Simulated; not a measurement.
Consider Ti2CO2 (MXene monolayer).

The cell holds 5 atoms: 1 C, 2 Ti and 2 O. Cell: a = 3.010 Å, b = 3.010 Å, c = 32.100 Å, α = 90.0°, β = 90.0°, γ = 120.0°. It derives from C1O2Ti2. Vacuum lies along c.

```xyz
5
Lattice="3.0103 0.0000 0.0000 -1.5051 2.6070 0.0000 0.0000 0.0000 32.1000" Properties=species:S:1:pos:R:3
C     0.0000    0.0000   16.0500
Ti    0.0000    1.7380   17.3513
Ti    1.5051    0.8690   14.7487
O     1.5051    0.8690   18.2653
O     0.0000    1.7380   13.8347
```

The structure was relaxed with PBE-D3(BJ). In the band run's own cell and settings the largest force is 0.10 eV/Å. The runs that relaxed it are not among those shown.

Gaps computed with an electronic-structure code without a self-energy: PBE 0.30 eV and HSE06 1.02 eV.

Question: What gap should G0W0 on PBE give (9×9×1 mesh, 335 empty bands, screening to 70 eV, PAW set soft_1 files)?

About 1.18 eV: on its mesh the run moves the gap from 0.32 eV by +0.88 eV, and the mesh misses the edges by 0.02 eV. Among the scalar-relativistic levels given, HSE06 is nearest (−0.16 eV). Bands and cutoff are finite, so the gap is not at the basis limit. The miss can reach some tenths of an eV and take either sign; the mesh is an error of its own. The mesh in the plane is coarse for a sheet; gap and any exciton binding can still move on denser ones. The program marks a band-edge row as in doubt, so the gap is less sure than its digits.

Wall times in the study that this comes from, which may hold more runs than are used here (Ti2CO2, 5 atoms, k-mesh 9×9×1, cutoff 420 eV), all on 1 × NVIDIA H100 80GB HBM3 (shared by up to 6 runs) with 3 threads of AMD EPYC 7R13 (Zen 3), shared host:

| run | level | empty bands | screening cutoff | frequencies | wall time |
| --- | --- | --- | --- | --- | --- |
| SCF and bands | PBE | – | – | – | 13 s |
| G0W0 | PBE | 335 | 70 eV | contour deformation | 43 s |
| SCF and bands | HSE06 | – | – | – | 39 s |

[Paths, hosts, dates, memory and timing lines, banners, echoed tables and standing remarks are left out of the program output.]

[Logs are printed without paths, hosts, clocks, repeated set-up lines and the standing remarks that a program may print on its own settings, such as how far it seeks lower states.]

[Runs of the session that timed out or met a known fault of the program may be left out.]

[Cells called generated may have been cut or substituted from an entry of the Crystallography Open Database or the Materials Project.]

[Hosts, paths, dates, database ids (printed as entryN), source tags and the programs' standing remarks are cut or masked in the printed files.]
